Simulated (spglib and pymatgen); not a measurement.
Space group Fd-3m, origin choice 1 (No. 227); a = b = c = 7.657 Å, α = β = γ = 90.00°

```csv
atom,site,symmetry,x,y,z
La,8b,-43m,0.5000,0.5000,0.5000
Rh,16c,.-3m,0.1250,0.1250,0.1250
```

The cell is strained by +2 % along [111]; perpendicular directions and fractional coordinates are kept.

Q: Which space group has the crystal after this change?

A: Trigonal, point group -3m (order 12, from 48), Pearson symbol hR6. Geometry alone; nothing is said of energy. Sites in one of the equivalent settings:

Space group R-3m, hexagonal axes (No. 166); a = b = 5.414 Å, c = 13.527 Å, α = β = 90.00°, γ = 120.00°

| atom | site | symmetry | x | y | z |
|---|---|---|---|---|---|
| La | 6c | 3m | 0.0000 | 0.0000 | 0.1250 |
| Rh | 9e | .2/m | 0.0000 | 0.5000 | 0.0000 |
| Rh | 3b | -3m | 0.0000 | 0.0000 | 0.5000 |

Structure: Materials Project mp-1702, relaxed with DFT. By spglib and pymatgen, symprec 0.01 Å.
